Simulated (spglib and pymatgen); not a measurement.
Simulated powder pattern, Co Kα, λ = 1.79026 Å (kinematic, ideal powder, no thermal factors, no anomalous dispersion; the 14 strongest lines at most, above 1 %, up to 2θ = 90°):

```tsv
2θ (°)	I/Imax (%)
24.99	4.2
35.63	6.7
44.01	100
51.28	51
57.86	2.7
64.00	2.9
75.46	33
80.94	1.5
86.34	1.5
```

Problem. Pick the candidate that matches the pattern.
(A) ZrBRh3, Pm-3m (No. 221), a = b = c = 4.1133 Å, α = β = γ = 90.00°
(B) LuZnRh, Pnma (No. 62), a = 6.7821 Å, b = 3.9290 Å, c = 7.9817 Å, α = β = γ = 90.00°
(C) LuInRh, Pnma (No. 62), a = 6.8698 Å, b = 4.1675 Å, c = 8.4777 Å, α = β = γ = 90.00°
(D) LuBRh3, Pm-3m (No. 221), a = b = c = 4.1375 Å, α = β = γ = 90.00°

Solution. D, LuBRh3, Pm-3m (No. 221), a = b = c = 4.1375 Å, α = β = γ = 90.00°

Other candidates: LuZnRh, DFT-relaxed, Materials Project mp-1210650; LuInRh, DFT-relaxed, Materials Project mp-11101; ZrBRh3, DFT-relaxed, Materials Project mp-1068661.

Coordinates from mp-3717 of the Materials Project (computed, not measured). Analysis: spglib and pymatgen, 0.01 Å.
